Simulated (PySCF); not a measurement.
Gas-phase reaction: B2H6 + 4 BF3 ⇌ 6 BHF2

Computed with PySCF and rigid-rotor harmonic-oscillator thermochemistry at 1 bar. † marks an energy on the PBE0/def2-TZVP geometry and frequencies. MP2 and CCSD(T) freeze the core. All species are closed-shell singlets. MP2 isn't extrapolated to the basis-set limit; its ΔH°(298 K) is 93.8 kJ in def2-SVP and 91.2 kJ in def2-TZVPP. CCSD(T) isn't extrapolated to the basis-set limit; its ΔH°(298 K) is 88.1 kJ in def2-SVP and 89.6 kJ in def2-TZVPP. The harmonic model lacks anharmonicity and excited electronic states, which grow with temperature; levels with a mode under 35 cm⁻¹ are left out.

ΔH° and ΔS° at 298 K: CCSD(T)/def2-SVP† 88 kJ, 216 J/K; CCSD(T)/def2-TZVPP† 90 kJ, 216 J/K; MP2/def2-TZVPP† 91 kJ, 216 J/K; PBE0/def2-SVP† 116 kJ, 216 J/K.

Problem. With the heat capacities included, give log10 K (1 bar) at 500, 600, 1600, 2000, 2500 K from CCSD(T)/def2-SVP†, CCSD(T)/def2-TZVPP†, MP2/def2-TZVPP†, PBE0/def2-SVP†.

Solution. 
| T (K) | CCSD(T)/def2-SVP† | CCSD(T)/def2-TZVPP† | MP2/def2-TZVPP† | PBE0/def2-SVP† |
|---|---|---|---|---|
| 500 | 2.1 | 1.9 | 1.7 | -0.9 |
| 600 | 3.6 | 3.4 | 3.3 | 1.1 |
| 1600 | 8.0 | 7.9 | 7.9 | 7.0 |
| 2000 | 8.4 | 8.4 | 8.3 | 7.7 |
| 2500 | 8.7 | 8.7 | 8.6 | 8.1 |
